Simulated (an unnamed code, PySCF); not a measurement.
Reaction (SMILES): [SiH3][SiH3] -> [SiH2-][SiH3] + H+
Each molecule is optimised on its own at B3LYP-D3(BJ)/def2-TZVP (unnamed code).
Geometry of the first species:
SMILES: [SiH3][SiH3]
```xyz
8

Si     0.0002    -0.0110     1.1721
Si    -0.0002     0.0110    -1.1721
H     -0.0004     1.3752     1.6997
H     -1.2040    -0.7120     1.6803
H      1.2055    -0.7108     1.6798
H      0.0004    -1.3752    -1.6997
H     -1.2055     0.7108    -1.6798
H      1.2040     0.7120    -1.6803
```
Charge 0, spin multiplicity 1.

Wanted: gas-phase deprotonation energy (enthalpy at 298 K, with B3LYP-D3(BJ) rigid-rotor harmonic-oscillator terms from PySCF), in eV. Valence correlation only, unless marked. No spin-orbit coupling. Non-relativistic. Anions need diffuse functions: def2-D sets add few; the other sets have none. CBS marks a two-point X^-3 extrapolation of the correlation energy; Hartree-Fock from the larger set. The bracket is a focal-point correction in the basis named.

```json
[
 {"level": "PBE0/6-31G*", "program": "unnamed code", "gas-phase deprotonation energy (eV)": "…"},
 {"level": "PBE0-D4/def2-TZVP", "program": "unnamed code + dftd4", "gas-phase deprotonation energy (eV)": "15.56"},
 {"level": "PBE0/def2-QZVPP", "program": "unnamed code", "gas-phase deprotonation energy (eV)": "15.57"},
 {"level": "BHLYP/def2-TZVPD", "program": "unnamed code", "gas-phase deprotonation energy (eV)": "15.82"},
 {"level": "r2SCANh/def2-TZVPD", "program": "unnamed code", "gas-phase deprotonation energy (eV)": "…"},
 {"level": "LC-wPBE-D3(BJ)/def2-TZVPD", "program": "unnamed code + dftd3", "gas-phase deprotonation energy (eV)": "15.81"},
 {"level": "CCSD/def2-SVP", "program": "unnamed code", "gas-phase deprotonation energy (eV)": "…"},
 {"level": "RI-MP2/CBS(def2-TZVPPD,def2-QZVPPD)+[CCSD(T)-MP2]/def2-TZVPPD", "program": "unnamed code", "gas-phase deprotonation energy (eV)": "…"}
]
```

Task: Complete the blanks.

Result: 
- PBE0/6-31G*, gas-phase deprotonation energy (eV): 15.67
- r2SCANh/def2-TZVPD, gas-phase deprotonation energy (eV): 15.60
- CCSD/def2-SVP, gas-phase deprotonation energy (eV): 15.95
- RI-MP2/CBS(def2-TZVPPD,def2-QZVPPD)+[CCSD(T)-MP2]/def2-TZVPPD, gas-phase deprotonation energy (eV): 15.63
